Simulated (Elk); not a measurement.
A self-consistent single point of Rb (Im-3m, 1 atom in the cell) with Elk.

Level of theory: LDA (PW92), all-electron FP-LAPW, Elk's shipped species files, APW+lo basis with extra local orbitals (Elk 10.2.4).

```xyz
1
Lattice="-2.8335 2.8335 2.8335 2.8335 -2.8335 2.8335 2.8335 2.8335 -2.8335" Properties=species:S:1:pos:R:3 pbc="T T T"
Rb     0.0000     0.0000     0.0000
```

Reference input (self-consistent single point, DFT, LDA (PW92), all-electron FP-LAPW, Elk's shipped species files, APW+lo basis with extra local orbitals): xctype = 3; rgkmax = 8; stype = 3; swidth = 0.00367493 Ha; ngridk = 4 4 4; gmaxvr = 14 1/bohr; nxlo = 2; lorbcnd = true; lmaxi = 3. This run's input differs from it in these lines:

```diff
@@ -22,6 +22,6 @@
 stype
-  3
+  1
 
 swidth
-  0.00367493
+  0.0367493
 
@@ -39,3 +39,3 @@
 ngridk
-  4 4 4
+  7 7 7
```

Log, with long lists cut:

```
│ Self-consistent loop started │
│ Loop number : 1 │
 total energy                :     -2978.79022347
│ Loop number : 2 │
 total energy                :     -2978.78677830
RMS change in Kohn-Sham potential (target) :   0.2203822520E-01 (  0.1000000000E-05)
Absolute change in total energy (target)   :   0.3445167174E-02 (  0.1000000000E-03)
│ Loop number : 3 │
 total energy                :     -2978.73707227
RMS change in Kohn-Sham potential (target) :   0.2067290246E-01 (  0.1000000000E-05)
Absolute change in total energy (target)   :   0.5056731838E-01 (  0.1000000000E-03)
│ Loop number : 4 │
   [... lines left out ...]
Absolute change in total energy (target)   :   0.1371657580E-02 (  0.1000000000E-03)
│ Loop number : 11 │
 total energy                :     -2977.93722093
RMS change in Kohn-Sham potential (target) :   0.2028935827E-06 (  0.1000000000E-05)
Absolute change in total energy (target)   :   0.3333819836E-03 (  0.1000000000E-03)
│ Loop number : 12 │
 total energy                :     -2977.93722404
RMS change in Kohn-Sham potential (target) :   0.4805865881E-07 (  0.1000000000E-05)
Absolute change in total energy (target)   :   0.8024086628E-04 (  0.1000000000E-03)
Convergence targets achieved

│ Loop number : 13 │

Energies :
 Fermi                       :     0.347268240122E-01
 total energy                :     -2977.93722442

Density of states at Fermi energy :    23.89734322
 (states/Hartree/unit cell)

Estimated indirect band gap :   0.5468209215E-02
 from k-point     15 to k-point     14
Estimated direct band gap   :   0.4709584370E-01
 at k-point      4

Charges :
 core                        :    28.00000000
 valence                     :    9.000000000
 interstitial                :    1.636141814
 muffin-tins (core leakage)
  species :    1 (Rb)
   atom    1                 :    35.36385819     (  0.9252949673E-04)
 total in muffin-tins        :    35.36385819
 total calculated charge     :    37.00280838
 total charge                :    37.00000000
 error                       :   0.2808376901E-02

│ Self-consistent loop stopped │
```

The run converged in 13 iterations. The count includes the last loop, which Elk runs after its targets are met. 

The starting cell has typed, rounded lattice constants, without a prior relaxation at this level. Its lattice was rescaled by up to half a per cent. Values depend on the basis (sphere radii, cutoffs, local orbitals), which need not be converged. The log's line on a gap gives a spacing of levels on this mesh, which the program prints for metals too.
